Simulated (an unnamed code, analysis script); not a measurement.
## Fe2B: non-collinear orders: cost of one run

unnamed code; unnamed-code DFT on spinors from a typed pattern of moment directions; PBE, PAW set soft_1; PAW set soft_1. The cell holds 6 atoms.

The database entry behind the starting cell differs from later determinations by our own check (0.1 to 0.3 % short, probably kX units), so it need not match the best structure at ambient conditions.

Contents of input.yaml:

```yaml
crystal:
  lattice:
    - [-2.5495, 2.5495, 2.12]
    - [2.5495, -2.5495, 2.12]
    - [2.5495, 2.5495, -2.12]
  atoms:
    - { symbol: Fe, position: [0.167, 0.667, 0.834], spin: 1.94, spin_axis: [0.175259, -0.234024, 0.956304] }
    - { symbol: Fe, position: [0.333, 0.167, 0.5], spin: 1.94, spin_axis: [-0.865512, 0.167047, -0.472212] }
    - { symbol: Fe, position: [0.833, 0.333, 0.166], spin: 1.94, spin_axis: [0.36144, 0.026598, 0.932016] }
    - { symbol: Fe, position: [0.667, 0.833, 0.5], spin: 1.94, spin_axis: [-0.153191, -0.343376, -0.926621] }
    - { symbol: B, position: [0.75, 0.75, 0.0] }
    - { symbol: B, position: [0.25, 0.25, 0.0] }
kpoints:
  mp_grid: { grid: [12, 12, 12] }
hamiltonian:
  xc: pbe
  pseudopotentials: { kind: paw, paw: { folder: soft_1 } }
scf:
  occupations: { method: fermi_dirac, width: 0.05 }
  max_iter: 120
  convergence: { dr2_threshold: 1.0e-08 }
  lower_state_search: "off"
basis:
  ecutwfc: 420.0
magnetization:
  noncollinear: true
```

Command:

```bash
> dft run input.yaml --threads 2 --pin off --max-ram 5632MiB --backend cpu --events-out ev --progress --plain --runs-dir out
```

For reference, a run of the same kind (6 atoms, 163 k-points, 84 bands, 1,039 plane waves and two-component spinors; 18 SCF cycles) took 2.2 min and 1.3 GiB on the same hardware.

**Question.** How long does this run take on 2 threads of Arm Neoverse V2, shared host, and how much memory does it need?

A cutoff of 420 eV is a sphere of radius 10.5 Å⁻¹, so a cell of 55 Å³ holds about V·G³/6π² = 1,077 plane waves. Symmetry cuts the 12×12×12 mesh from 1728 to 936 points. The run has 936 k-points, 84 bands, 1,039 plane waves and two-component spinors. Taking the work of a cycle as k-points × spins × bands × plane waves, that is 5.7 times the reference, or 13 min at the reference's 18 cycles. The run needed 45 SCF cycles, which makes it about 32 min. One copy of the wavefunctions takes 2.4 GiB at 16 bytes a coefficient, against 0.42 GiB in the reference; grids, projectors and work arrays come on top. Measured: about 37 min, with a peak of 5.1 GiB. The estimate holds within 25 %.

[Logs and program files are shortened in this print: banners, set-up blocks, solver, clock and traceback lines can be left out without a mark of their own.]

[Logs are printed without paths, hosts, clocks, repeated set-up lines and the standing remarks that a program may print on its own settings, such as how far it seeks lower states.]

[Hosts, paths, dates, database ids (printed as entryN), source tags and the programs' standing remarks are cut or masked in the printed files.]
